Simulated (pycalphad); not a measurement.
Computed with pycalphad from the COST 507 light-alloy database (1999), at 1 atm. No gas phase is included, though pure Mn would boil below 2400 K. The data set is of 1999 and partly superseded. Diffusion is slow at the low end, where real alloys seldom reach equilibrium.

Molar enthalpy of Cr-15.5Mn (at.%) in equilibrium (SER reference):

```csv
T (K),H (kJ/mol),phases
2400,101.88,liquid
2280,95.92,liquid
2160,89.95,liquid
2120,87.97,liquid
2080,86.01,liquid
2040,70.15,bcc + liquid
1960,57.35,bcc
1920,55.27,bcc
1800,49.26,bcc
1680,43.60,bcc
1560,38.27,bcc
1440,33.25,bcc
1320,28.53,bcc
1200,24.08,bcc
1080,19.88,bcc
960,15.89,bcc
840,12.09,bcc
720,8.42,bcc
600,4.84,bcc
```

Cooling from 2080 K to 1960 K, across the freezing range, releases 28.7 kJ/mol, or 546 J/g. The slope is 49 J/(mol K) in the liquid and 52 J/(mol K) just below the solidus, where it includes any heat of precipitation. Liquidus 2076 K, solidus 1999 K. Changes were sought between steps of 40 K, so a narrower field can be missed.
